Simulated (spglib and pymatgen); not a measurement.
```yaml
crystal:
  lattice:
    - [5.97246, 0.00000, 0.00000]
    - [-2.98623, 5.17230, 0.00000]
    - [0.00000, 0.00000, 7.81178]
  atoms:
    - { symbol: K, position: [0.33333, 0.66667, 0.70251] }
    - { symbol: K, position: [0.66667, 0.33333, 0.29749] }
    - { symbol: Rb, position: [0.00000, 0.00000, 0.00000] }
    - { symbol: Tm, position: [0.00000, 0.00000, 0.50000] }
    - { symbol: V, position: [0.33333, 0.66667, 0.25401] }
    - { symbol: V, position: [0.66667, 0.33333, 0.74599] }
    - { symbol: O, position: [0.33333, 0.66667, 0.03808] }
    - { symbol: O, position: [0.66667, 0.33333, 0.96192] }
    - { symbol: O, position: [0.17260, 0.82740, 0.32999] }
    - { symbol: O, position: [0.82740, 0.17260, 0.67001] }
    - { symbol: O, position: [0.17260, 0.34520, 0.32999] }
    - { symbol: O, position: [0.82740, 0.65480, 0.67001] }
    - { symbol: O, position: [0.65480, 0.82740, 0.32999] }
    - { symbol: O, position: [0.34520, 0.17260, 0.67001] }
```

Question: Give the reciprocal lattice vectors (with 2π) and the volume of the Brillouin zone.

Answer: rows in 1/Å:
```
1.0520  0.6074  0.0000
0.0000  1.2148  0.0000
0.0000  0.0000  0.8043
```

Zone volume 1.028 Å⁻³.

Question: How many irreducible k-points remain of a Γ-centred 12×12×6 mesh, with time reversal?

Answer: 100 of 864.

Coordinates from mp-1211717 of the Materials Project (computed, not measured). By spglib and pymatgen, symprec 0.01 Å.
